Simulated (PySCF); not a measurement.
diethyl selenide (C4H10Se), singlet, at a GFN2-xTB geometry; BLYP/3-21G run with PySCF.

PySCF was given this input:
```python
from pyscf import gto, scf, dft

mol = gto.Mole()
mol.atom = '''
    C     2.628920    0.239951   -0.514784
    C     1.164019    0.578068   -0.707328
    Se    0.028790   -0.458530    0.540230
    C    -1.646611    0.555518    0.290448
    C    -2.271901    0.360809   -1.076266
    H     2.944126    0.470556    0.501081
    H     2.803606   -0.819277   -0.695434
    H     3.238174    0.816368   -1.209017
    H     0.969307    1.632172   -0.500315
    H     0.839215    0.340762   -1.721815
    H    -1.409875    1.604561    0.479191
    H    -2.309376    0.195954    1.079082
    H    -2.468536   -0.693371   -1.259213
    H    -1.617887    0.732459   -1.862158
    H    -3.214180    0.903747   -1.131634
'''
mol.basis = '3-21g'
mol.charge = 0
mol.spin = 0
mol.verbose = 4
mol.build()

mf = dft.RKS(mol)
mf.xc = 'blyp'
mf.kernel()
```

Task: Write the output that PySCF gives for this input, abridged.

Result: 
```
PySCF version 2.14.0

[INPUT] verbose = 4
[INPUT] num. atoms = 15
[INPUT] num. electrons = 68
[INPUT] charge = 0
[INPUT] spin (= nelec alpha-beta = 2S) = 0
[INPUT] symmetry False subgroup None
[INPUT] Mole.unit = angstrom
[INPUT] Symbol           X                Y                Z      unit          X                Y                Z       unit  Magmom
[INPUT]  1 C      2.628920000000   0.239951000000  -0.514784000000 AA    4.967938803392   0.453441673316  -0.972800773308 Bohr   0.0
[INPUT]  2 C      1.164019000000   0.578068000000  -0.707328000000 AA    2.199677113790   1.092390201375  -1.336656200236 Bohr   0.0
[INPUT]  3 Se     0.028790000000  -0.458530000000   0.540230000000 AA    0.054405215126  -0.866496119897   1.020886744274 Bohr   0.0
[INPUT]  4 C     -1.646611000000   0.555518000000   0.290448000000 AA   -3.111643823696   1.049776877266   0.548867173428 Bohr   0.0
[INPUT]  5 C     -2.271901000000   0.360809000000  -1.076266000000 AA   -4.293270672125   0.681830193278  -2.033847977181 Bohr   0.0
[INPUT]  6 H      2.944126000000   0.470556000000   0.501081000000 AA    5.563591816211   0.889221966271   0.946905856223 Bohr   0.0
[INPUT]  7 H      2.803606000000  -0.819277000000  -0.695434000000 AA    5.298047501187  -1.548209150155  -1.314179797711 Bohr   0.0
[INPUT]  8 H      3.238174000000   0.816368000000  -1.209017000000 AA    6.119262003687   1.542711936859  -2.284711009943 Bohr   0.0
[INPUT]  9 H      0.969307000000   1.632172000000  -0.500315000000 AA    1.831724760624   3.084358068184  -0.945458326012 Bohr   0.0
[INPUT] 10 H      0.839215000000   0.340762000000  -1.721815000000 AA    1.585886509627   0.643946853659  -3.253758787168 Bohr   0.0
[INPUT] 11 H     -1.409875000000   1.604561000000   0.479191000000 AA   -2.664277619871   3.032180840158   0.905539751356 Bohr   0.0
[INPUT] 12 H     -2.309376000000   0.195954000000   1.079082000000 AA   -4.364088158644   0.370299393013   2.039169445948 Bohr   0.0
[INPUT] 13 H     -2.468536000000  -0.693371000000  -1.259213000000 AA   -4.664856968629  -1.310281292716  -2.379567702492 Bohr   0.0
[INPUT] 14 H     -1.617887000000   0.732459000000  -1.862158000000 AA   -3.057363330494   1.384146907473  -3.518968620668 Bohr   0.0
[INPUT] 15 H     -3.214180000000   0.903747000000  -1.131634000000 AA   -6.073919915055   1.707834315897  -2.138478333246 Bohr   0.0

nuclear repulsion = 356.847488189485
number of shells = 50
number of NR pGTOs = 144
number of NR cGTOs = 78
basis = 3-21g
ecp = {}

******** <class 'pyscf.dft.rks.RKS'> ********
method = RKS
initial guess = minao
damping factor = 0
level_shift factor = 0
DIIS = <class 'pyscf.scf.diis.CDIIS'>
diis_start_cycle = 1
diis_space = 8
diis_damp = 0
SCF conv_tol = 1e-09
SCF conv_tol_grad = None
SCF max_cycles = 50
direct_scf = True
direct_scf_tol = 1e-13
XC library pyscf.dft.libxc version 7.1.2
    S. Lehtola, C. Steigemann, M. J. T. Oliveira, and M. A. L. Marques,  SoftwareX 7, 1–5 (2018)
XC functionals = blyp
    A. D. Becke,  Phys. Rev. A 38, 3098 (1988)
    C. Lee, W. Yang, and R. G. Parr,  Phys. Rev. B 37, 785 (1988)
    B. Miehlich, A. Savin, H. Stoll, and H. Preuss,  Chem. Phys. Lett. 157, 200 (1989)
radial grids:
    Treutler-Ahlrichs [JCP 102, 346 (1995); DOI:10.1063/1.469408] (M4) radial grids

becke partition: Becke, JCP 88, 2547 (1988); DOI:10.1063/1.454033
pruning grids: <function nwchem_prune>
grids dens level: 3
symmetrized grids: False
atomic radii adjust function: <function treutler_atomic_radii_adjust>
small_rho_cutoff = 0
Set gradient conv threshold to 3.16228e-05
Initial guess from minao.
tot grids = 174976
init E= -2545.35263251403
  HOMO = -0.269934442890054  LUMO = -0.0809465700800351  gap/eV = 5.14262
cycle= 1 E= -2547.61140868598  delta_E= -2.26  |g|= 0.502  |ddm|= 3.55
  HOMO = -0.0979834419567864  LUMO = 0.0707585478430686  gap/eV = 4.59170
cycle= 2 E= -2547.56344711574  delta_E= 0.048  |g|= 0.661  |ddm|= 1.45
  HOMO = -0.143766843704502  LUMO = 0.0207680963982697  gap/eV = 4.47722
cycle= 3 E= -2547.68189173292  delta_E= -0.118  |g|= 0.076  |ddm|= 0.804
  HOMO = -0.155880056857012  LUMO = 0.0148907552557891  gap/eV = 4.64691
cycle= 4 E= -2547.68360793868  delta_E= -0.00172  |g|= 0.0276  |ddm|= 0.171
  HOMO = -0.153954180318119  LUMO = 0.0153270852544876  gap/eV = 4.60638
cycle= 5 E= -2547.68383483995  delta_E= -0.000227  |g|= 0.00763  |ddm|= 0.039
  HOMO = -0.153221446800734  LUMO = 0.0160365802834099  gap/eV = 4.60575
cycle= 6 E= -2547.68384950276  delta_E= -1.47e-05  |g|= 0.000996  |ddm|= 0.00975
  HOMO = -0.15338132007565  LUMO = 0.0159149998226491  gap/eV = 4.60679
cycle= 7 E= -2547.68384982849  delta_E= -3.26e-07  |g|= 0.000224  |ddm|= 0.00199
  HOMO = -0.153380770566966  LUMO = 0.0159145971259842  gap/eV = 4.60676
cycle= 8 E= -2547.6838498413  delta_E= -1.28e-08  |g|= 0.000125  |ddm|= 0.000528
  HOMO = -0.153380415763948  LUMO = 0.0159154546264306  gap/eV = 4.60678
cycle= 9 E= -2547.68384984568  delta_E= -4.38e-09  |g|= 1.06e-05  |ddm|= 0.000162
  HOMO = -0.153380633320295  LUMO = 0.0159149821887619  gap/eV = 4.60677
cycle= 10 E= -2547.68384984572  delta_E= -4.64e-11  |g|= 2.35e-06  |ddm|= 2.55e-05
  HOMO = -0.153380807183291  LUMO = 0.0159147843145913  gap/eV = 4.60677
Extra cycle  E= -2547.68384984571  delta_E= 1.09e-11  |g|= 2.67e-06  |ddm|= 9.33e-06
converged SCF energy = -2547.68384984571
```
